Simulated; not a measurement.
Run on FeGe (P6/mmm, 6 atoms in the cell): relaxation of cell and atoms.

Computed with LDA (PW92), default PAW files made with PBE (plane waves).

The change in words: atoms on their sites; basis.ecutwfc: 420 eV → 210 eV; relax: default → cell and atoms. Reference geometry:
```
FeGe
1.0
    4.97261     0.00000     0.00000
   -2.48631     4.30641     0.00000
    0.00000     0.00000     4.09518
Fe Ge
3 3
Direct
  0.50000   0.00000   0.00000
  0.50000   0.50000   0.00000
  0.00000   0.50000   0.00000
  0.00000   0.00000   0.01221
  0.33333   0.66667   0.50000
  0.66667   0.33333   0.50000
```
Moments meant for the start (each program seeds them in its own way; μB, in the order of the atoms Fe Fe Fe Ge Ge Ge): 4.0 4.0 4.0 0.0 0.0 0.0.

Reference input (self-consistent single point, DFT, LDA (PW92), plane waves, default PAW files made with PBE): basis.ecutwfc = 420 eV; kpoints.mp_grid.grid = 3 3 3; hamiltonian.xc = lda; hamiltonian.pseudopotentials = {kind: paw} (the program's default PAW files); magnetization.spin_polarized = true; scf.occupations.method = fermi_dirac; scf.occupations.width = 0.1 eV. This run's input differs from it in these lines:

Input for the program:
```diff
@@ -9,3 +9,3 @@
     - { symbol: Fe, position_ang: [-1.24315300, 2.15320450, 0.00000000], spin: 4.0 }
-    - { symbol: Ge, position_ang: [0.00000000, 0.00000000, 0.04999806] }
+    - { symbol: Ge, position_ang: [0.00000000, 0.00000000, 0.00000000] }
     - { symbol: Ge, position_ang: [-0.00000249, 2.87094077, 2.04759050] }
@@ -13,3 +13,3 @@
 basis:
-  ecutwfc: 420.0
+  ecutwfc: 210.0
 kpoints:
@@ -27,2 +27,4 @@
     width: 0.1
+relax:
+  cell: {}
 output:
```

The program printed (abridged):

```
   [... SCF lines of the steps left out ...]
relax step   1: F+E_penalty+E_count = -25855.29057260 eV  Δ(F+E_penalty+E_count) = +0.000e0 eV  max|allowed force component| = 5.397e-17 eV/Å  Δτ_max = 0.0000 Å  P = -10.740 GPa  Ω = 87.695 Å³  (15 SCF iters, dr2 threshold 1.00e-7 eV, accepted)
relax step   2: F+E_penalty+E_count = -25866.92805075 eV  Δ(F+E_penalty+E_count) = -1.164e1 eV  max|allowed force component| = 4.626e-17 eV/Å  Δτ_max = 0.0000 Å  P = +88.905 GPa  Ω = 83.176 Å³  energy of the carried Pulay correction = +1.309e1 eV  [...]
   [... lines left out ...]
relax step 120: F+E_penalty+E_count = -25855.18910613 eV  Δ(F+E_penalty+E_count) = -4.325e-2 eV  max|allowed force component| = 1.449e-16 eV/Å  Δτ_max = 0.0000 Å  P = -0.006 GPa  Ω = 86.717 Å³  energy of the carried Pulay correction = +4.323e-2 eV  [...]
relax step 121: F+E_penalty+E_count = -25855.18910613 eV  Δ(F+E_penalty+E_count) = -2.183e-11 eV  max|allowed force component| = 1.542e-16 eV/Å  Δτ_max = 0.0000 Å  P = -0.422 GPa  Ω = 86.717 Å³  stress off target by 5.91e-1 GPa  SCF on the basis [...]
basis re-selected at this cell: Δ(F+E_penalty+E_count) = -2.183e-11 eV, ΔP = -0.416 GPa vs the last step
   [... lines left out ...]
Absolute magnetization: 5.9395 μB (∫|ρ↑−ρ↓|, with the PAW one-centre terms)
Free energy (F): -25855.189106 eV
Fermi energy:    14.054764 eV
Error: variable-cell relaxation did not converge after 121 `relax_step` rows, as none of its last 48 fresh-basis SCF(s) at a relaxed cell met both thresholds with a finite energy. The last misses `relax.cell.stress_tol`: largest allowed force component 1.54e-16 eV/Å (`relax.f_tol` 1.00e-2 eV/Å), stress off the target on the free part of the cell 5.91e-1 GPa (`relax.cell.stress_tol` 5.00e-2 GPa), F+E_penalty+E_count -25855.18910613 eV. The closest is row 24, whose structure comes with this error. Larger ratio of force or stress to its threshold at each such SCF whose figures are numbers: 291.726, 225.353, 30.691, 57.846, 15.410, 21.670, 8.883, 14.130, 22.511, 34.453, 54.222, [...]
   [... lines left out ...]
to start a new deck from the relaxed geometry:
  cell:  # Å, volume = 86.3240 Å³
    - [4.895523850456411, 2.872023421167837e-33, 0.0]
    - [-2.4477619252282055, 4.239648019327863, 0.0]
    - [0.0, 0.0, 4.159128789867559]
  atoms:
    - { symbol: Fe, position: [0.5, -9.729891261652971e-35, 0.0] }
    - { symbol: Fe, position: [0.5, 0.5000000000000001, 0.0] }
    - { symbol: Fe, position: [5.551115123125783e-17, 0.5000000000000001, 0.0] }
    - { symbol: Ge, position: [6.678768169337312e-34, -1.431422994392201e-34, 0.0] }
    - { symbol: Ge, position: [0.3333333333333335, 0.6666666666666669, 0.5] }
    - { symbol: Ge, position: [0.6666666666666667, 0.3333333333333334, 0.5] }
```

The relaxation ended unconverged. 

The starting cell comes from a database of computed structures (which also holds hypothetical and non-ambient phases and stackings), without a prior relaxation at this level. Its lattice was rescaled by up to half a per cent. The cutoff lies below the one recommended for these files.

Cost on one core of a shared machine: roughly 4 min.
